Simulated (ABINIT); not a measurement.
```yaml
crystal:
  lattice:
    - [1.62308, -2.81125, 0.00000]
    - [1.62308, 2.81125, 0.00000]
    - [0.00000, 0.00000, 5.17575]
  atoms:
    - { symbol: Zr, position: [0.33333, 0.66667, 0.25966] }
    - { symbol: Zr, position: [0.66667, 0.33333, 0.75000] }
```

Method of the run: PBE, norm-conserving pseudopotentials (PseudoDojo nc-sr-05 PBE standard) (plane waves; ABINIT).

The set-up and first iterations of an ABINIT log for Zr (P-3m1, 2 atoms in the cell):

```
 Symmetries : space group P1 (#  1); Bravais aP (primitive triclinic)

 -outvars: echo values of preprocessed input variables --------
            acell      1.8897261329E+00  1.8897261329E+00  1.8897261329E+00 Bohr
             ecut      3.30000000E+01 Hartree
           enunit           1
              ixc     -101130
           kptopt           2
         kptrlatt        8    0    0      0    8    0      0    0    5
          kptrlen      4.89037502E+01
            natom           2
            nband          17
            ngfft          32      32      54
             nkpt         162
            nstep          50
             nsym           1
           ntypat           1
           occopt           3
            rprim      1.6230748948E+00 -2.8112481822E+00  0.0000000000E+00
                       1.6230748948E+00  2.8112481822E+00  0.0000000000E+00
                       0.0000000000E+00  0.0000000000E+00  5.1757500000E+00
          spgroup           1
           tolvrs      1.00000000E-11
           tsmear      3.67493200E-02 Hartree
            typat      1  1
             xred      3.3333333330E-01  6.6666666670E-01  2.5966000000E-01
                       6.6666666670E-01  3.3333333330E-01  7.5000000000E-01
            znucl       40.00000

== DATASET  1 ==================================================================

 Real(R)+Recip(G) space primitive vectors, cartesian coordinates (Bohr,Bohr^-1):
 R(1)=  3.0671670 -5.3124892  0.0000000  G(1)=  0.1630169 -0.0941178  0.0000000
 R(2)=  3.0671670  5.3124892  0.0000000  G(2)=  0.1630169  0.0941178  0.0000000
 R(3)=  0.0000000  0.0000000  9.7807500  G(3)=  0.0000000  0.0000000  0.1022416
 Unit cell volume ucvol=  3.1874079E+02 bohr^3
 Angles (23,13,12)=  9.00000000E+01  9.00000000E+01  1.20000000E+02 degrees

 getcut: wavevector=  0.0000  0.0000  0.0000  ngfft=  32  32  54
         ecut(hartree)=     33.000   => boxcut(ratio)=   2.01725

12 -101130 2 -1 1622                          pspcod,pspxc,lmax,lloc,mmax
     nproj     2     2     2

   9.02339590E+02                                ecore*ucvol(ha*bohr**3)

_setup2: Arith. and geom. avg. npw (full set) are    2886.903    2886.884
--- !BeginCycle
solver: {iscf: 7, nstep: 50, nline: 4, wfoptalg: 0, }
tolerances: {tolvrs: 1.00E-11, }
...

     iter   Etot(hartree)      deltaE(h)  residm     vres2
 ETOT  1  -101.34117183846    -1.013E+02 1.300E-01 1.804E+01
 ETOT  2  -101.39442338791    -5.325E-02 9.775E-03 2.943E+00
 ETOT  3  -101.39489011254    -4.667E-04 6.196E-03 1.087E+00
 ETOT  4  -101.39507984132    -1.897E-04 3.334E-03 8.145E-02
 ETOT  5  -101.39513128773    -5.145E-05 1.391E-03 3.736E-04
```

Q: How does the run end?

A: The run ended unconverged after 50 iterations. It gives no final result for the task that was set. The log goes on:

```
   [... 41 lines left out ...]
 ETOT 47  -101.39523341641    -1.062E-07 4.513E-05 1.728E-06
 ETOT 48  -101.39523351508    -9.868E-08 2.615E-05 1.039E-06
 ETOT 49  -101.39523360651    -9.143E-08 3.840E-05 1.017E-06
 ETOT 50  -101.39523369157    -8.506E-08 2.268E-05 4.712E-07

 Cartesian components of stress tensor (hartree/bohr^3)
  sigma(1 1)= -3.07825766E-04  sigma(3 2)= -1.97167451E-08
  sigma(2 2)= -3.07437578E-04  sigma(3 1)= -2.27431284E-07
  sigma(3 3)= -4.05270984E-04  sigma(2 1)=  4.51673875E-07
 scprqt:  WARNING -
  nstep=   50 was not enough SCF cycles to converge;
  potential residual=  4.712E-07 exceeds tolvrs=  1.000E-11

 ----iterations are completed or convergence reached----

 reduced coordinates (array xred) for    2 atoms
       0.333333333300      0.666666666700      0.259660000000
       0.666666666700      0.333333333300      0.750000000000
 cartesian forces (eV/Angstrom) at end:
    1     -0.00134815715883     0.00088716423503    -0.30966274476216
    2      0.00134815715883    -0.00088716423503     0.30966274476216
 frms,max,avg= 1.7878630E-01 3.0966274E-01   4.891E-06  3.521E-06  6.820E-06 e/A
 length scales=  1.889726132886  1.889726132886  1.889726132886 bohr
              =  1.000000000000  1.000000000000  1.000000000000 angstroms
 Fermi (or HOMO) energy (eV) =  10.57259   Average Vxc (eV)= -11.21842
 Eigenvalues (   eV  ) for nkpt= 162  k points:
  12.96387
 prteigrs : prtvol=0 or 1, do not print more k-points.

--- !EnergyTerms
   [... lines left out ...]
internal            : -1.01115526794483E+02
'-kT*entropy'       : -2.79706897087796E-01
total_energy        : -1.01395233691571E+02
total_energy_eV     : -2.75910462555573E+03
band_energy         : -9.76511492609107E+00
...

-Cartesian components of stress tensor (GPa)         [Pressure=  1.0008E+01 GPa]
- sigma(1 1)= -9.05654519E+00  sigma(3 2)= -5.80086571E-04
- sigma(2 2)= -9.04512429E+00  sigma(3 1)= -6.69125827E-03
- sigma(3 3)= -1.19234820E+01  sigma(2 1)=  1.32887019E-02

 Calculation completed.
```

The starting cell has typed, rounded lattice constants, without a prior relaxation at this level. Its lattice was rescaled by up to half a per cent. One atom was moved a little off its site on purpose.

The run was DFT, PBE, plane waves, norm-conserving pseudopotentials (PseudoDojo nc-sr-05 PBE standard). Main settings of its input:

| setting | value |
|---|---|
| pseudos | [Zr.upf] |
| ecut | 33 Ha |
| occopt | 3 |
| tsmear | 0.0367493 Ha |
| ngkpt | 8 8 5 |
| nshiftk | 1 |
| shiftk | 0 0 0 |
| potentials | PseudoDojo nc-sr-05 PBE standard |
| nband | 17 |
| kptopt | 2 |
| nstep | 50 |
| tolvrs | 1e-11 |
